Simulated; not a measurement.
Input and output of a self-consistent single point for RuS2 (Pa-3, 12 atoms in the cell) (unnamed code).

Method: PBE, PAW files (plane waves; the unnamed code).

```
CELL_PARAMETERS angstrom
      5.68748     0.00000     0.00000
      0.00000     5.68748     0.00000
      0.00000     0.00000     5.68748
ATOMIC_POSITIONS crystal
  Ru 0.00000 0.50000 0.50000
  Ru 0.50000 0.50000 0.00000
  Ru 0.50000 0.00000 0.50000
  Ru 0.00000 0.00000 0.00000
  S  0.38820 0.11180 0.88820
  S  0.61180 0.88820 0.11180
  S  0.11180 0.88820 0.38820
  S  0.88820 0.11180 0.61180
  S  0.88820 0.38820 0.11180
  S  0.11180 0.61180 0.88820
  S  0.61180 0.61180 0.61180
  S  0.38820 0.38820 0.38820
```

Reference input (self-consistent single point, DFT, HSE06, plane waves, PAW files made with PBE): basis.ecutwfc = 420 eV; kpoints.mp_grid.grid = 3 3 3; hamiltonian.xc = hse06; hamiltonian.pseudopotentials = {kind: paw} (the program's default PAW files); scf.occupations.method = gaussian; scf.occupations.width = 0.01 eV. This run's input differs from it in these lines:

Input for the unnamed code:
```diff
@@ -23,3 +23,3 @@
 hamiltonian:
-  xc: hse06
+  xc: pbe
   pseudopotentials: { paw: { folder: ./paw }, kind: paw }
```

Output (repeated stretches shortened):

```
SCF iter   1: F=—  HF=-30738.874107 eV  |F-HF|=—  |Δ(HF+E_count)|=         —  Δρ=6.69e-2  dr2=3.37e0  ethr=3.10e-3  ⟨swp⟩=7.0  Hψ=1190  notcnv=0
all-band conjugate gradients solve this SCF's bands
preconditioner: auto → Resta (q_TF=auto, 2.512 Å⁻¹)
SCF iter   2: F=—  HF=-30738.344439 eV  |F-HF|=—  |Δ(HF+E_count)|=   5.30e-1  Δρ=3.74e-2  dr2=1.16e0  ethr=3.01e-3  ⟨swp⟩=2.0  Hψ=341  notcnv=0  defer=18
   [... lines left out ...]
SCF iter   5: F=—  HF=-30738.135343 eV  |F-HF|=—  |Δ(HF+E_count)|=   6.28e-4  Δρ=4.20e-4  dr2=3.37e-4  ethr=1.58e-6  ⟨swp⟩=2.0  Hψ=484  notcnv=0  defer=18
SCF iter   6: F=—  HF=-30738.135319 eV  |F-HF|=—  |Δ(HF+E_count)|=   2.40e-5  Δρ=5.65e-5  dr2=4.55e-6  ethr=3.01e-7  ⟨swp⟩=2.8  Hψ=457  notcnv=0  defer=18
SCF iter   7: F=—  HF=-30738.135012 eV  |F-HF|=—  |Δ(HF+E_count)|=   3.07e-4  Δρ=1.23e-5  dr2=2.45e-7  ethr=4.07e-9  ⟨swp⟩=2.0  Hψ=427  notcnv=0  defer=18
SCF iter   8: F=-30738.135012 eV  HF=-30738.135012 eV  |F-HF|=5.38e-10  |Δ(HF+E_count)|=   2.41e-7  Δρ=3.07e-6  dr2=1.51e-8  ethr=8.93e-11  ⟨swp⟩=12.0  Hψ=1388  notcnv=0
SCF 1 converged in 8 iterations: F = -30738.135012 eV  dr2 = 1.51e-8
Free energy (F): -30738.135012 eV
Internal energy: -30738.135012 eV  (E = F + TS)
E sigma→0 (E₀):  -30738.135012 eV
Fermi energy:    12.939702 eV
--- Forces (eV/Å), atoms counted from 1 ---
  atom   1  Ru     0.00000000    -0.00000000    -0.00000000
  atom   2  Ru     0.00000000    -0.00000000    -0.00000000
  atom   3  Ru     0.00000000    -0.00000000    -0.00000000
  atom   4  Ru     0.00000000    -0.00000000     0.00000000
  atom   5  S     -0.12586602     0.12586602    -0.12586602
  atom   6  S      0.12586602    -0.12586602     0.12586602
  atom   7  S      0.12586602    -0.12586602    -0.12586602
  atom   8  S     -0.12586602     0.12586602     0.12586602
  atom   9  S     -0.12586602    -0.12586602     0.12586602
   [... lines left out ...]
  atom  12  S     -0.12586602    -0.12586602    -0.12586602
--- Stress (GPa, compression-positive) ---
       -3.347008      -0.000000       0.000000
       -0.000000      -3.347008       0.000000
        0.000000       0.000000      -3.347008
  P = ⅓ Tr σ = -3.3470 GPa (-33.470 kbar)
  The stress holds the Pulay correction. Without it, at fixed plane waves, as pw.x and ABINIT print it: P = -3.4471 GPa
```

The run converged in 8 iterations. 

The starting cell comes from a database of computed structures (which also holds hypothetical and non-ambient phases and stackings), without a prior relaxation at this level. Its lattice was rescaled by a random factor within 2.5 % of one. With a pressure of about -3 GPa the cell is away from its equilibrium volume at this level. The unnamed code's pressure includes its estimate of the finite-basis (Pulay) stress.
